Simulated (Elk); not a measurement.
**Whose spectrum is this?**

Method: Elk, PBE, independent particles, without spin-orbit coupling, line width 0.2 eV (Lorentzian); metals get a typed carrier damping. The response is along the first axis of the cell.

```tsv
E (eV)	Im ε
0.00	0.00
0.25	0.00
0.50	0.00
0.75	0.00
1.00	0.00
1.25	0.00
1.50	0.00
1.75	0.00
2.00	0.01
2.25	0.01
2.50	0.01
2.75	0.01
3.00	0.01
3.25	0.01
3.50	0.01
3.75	0.01
4.00	0.01
4.25	0.01
4.50	0.02
4.75	0.02
5.00	0.03
5.25	0.03
5.50	0.04
5.75	0.05
6.00	0.08
6.25	0.15
6.50	0.30
6.75	0.37
7.00	0.50
7.25	0.50
7.50	0.58
7.75	0.64
8.00	0.64
8.25	0.59
8.50	0.80
8.75	0.71
9.00	0.67
9.25	0.72
9.50	0.88
9.75	0.77
10.00	0.76
10.25	0.85
10.50	0.97
10.75	0.94
11.00	0.94
11.25	1.08
11.50	1.01
11.75	0.86
12.00	0.87
12.25	0.78
12.50	0.75
12.75	0.73
13.00	0.76
13.25	0.89
13.50	1.13
13.75	1.63
14.00	1.76
14.25	1.45
14.50	1.19
14.75	1.06
15.00	0.92
15.25	0.85
```

**Question.** Which of these systems gave the spectrum?
A. NaH (Fm-3m)
B. NaF (Fm-3m)
C. CdF2 (Fm-3m)

**Answer.** B. NaF (Fm-3m): ε∞ = 1.85 along the first axis, strongest peak along the first axis at 13.91 eV. The others: CdF2 (Fm-3m), ε∞ = 2.81 along the first axis, strongest peak along the first axis at 13.77 eV; NaH (Fm-3m), ε∞ = 3.15 along the first axis, strongest peak along the first axis at 5.42 eV.

Wall times in the study that this comes from, which may hold more runs than are used here (Elk, PBE, LAPW), on shared hosts:

| run | formula | atoms | k-mesh | hardware | wall time |
| --- | --- | --- | --- | --- | --- |
| SCF | NaF | 2 | 13×13×13 | 4 threads of Arm Neoverse V1 | 8.4 s |
| independent-particle spectrum | NaF | 2 | 13×13×13 | 4 threads of Arm Neoverse V1 | 2.5 s |
| SCF | CdF2 | 3 | 10×10×10 | 4 threads of Arm Neoverse V1 | 15 s |
| independent-particle spectrum | CdF2 | 3 | 10×10×10 | 4 threads of Arm Neoverse V1 | 3.1 s |
| SCF | NaH | 2 | 12×12×12 | 4 threads of Arm Neoverse V2 | 9.9 s |
| independent-particle spectrum | NaH | 2 | 12×12×12 | 4 threads of Arm Neoverse V2 | 1.5 s |

Each time is that of one step. Some steps read the files of earlier runs, which need not all be listed here.

[Logs are printed without paths, hosts, clocks, repeated set-up lines and the standing remarks that a program may print on its own settings, such as how far it seeks lower states.]
